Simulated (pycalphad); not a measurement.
All values are pycalphad results on the COST 507 light-alloy database (1999) (1 atm), not direct measurements. The database dates from 1999; later assessments differ in places, in temperatures and in the compounds included. Amounts are mole fractions of atoms.

Give the equilibrium state of Al-24.84Zn-0.8206Sn (wt.%) at 640 K.

FCC_A1, fraction 0.995, with 24.7 Zn, 0.09 Sn wt.%; LIQUID, fraction 0.005, with 33.8 Zn, 61.4 Sn wt.%.

Give the equilibrium state of Al-24.84Zn-0.8206Sn (wt.%) at 520 K.

FCC_A1, fraction 0.971, with 20.7 Zn, 0.02 Sn wt.%; HCP_ZN, fraction 0.026, with 99.34 Zn, 0.18 Sn wt.%; LIQUID, fraction 0.003, with 15.1 Zn, 84.3 Sn wt.%.

FCC_A1 is fcc; HCP_ZN is hcp (Zn).
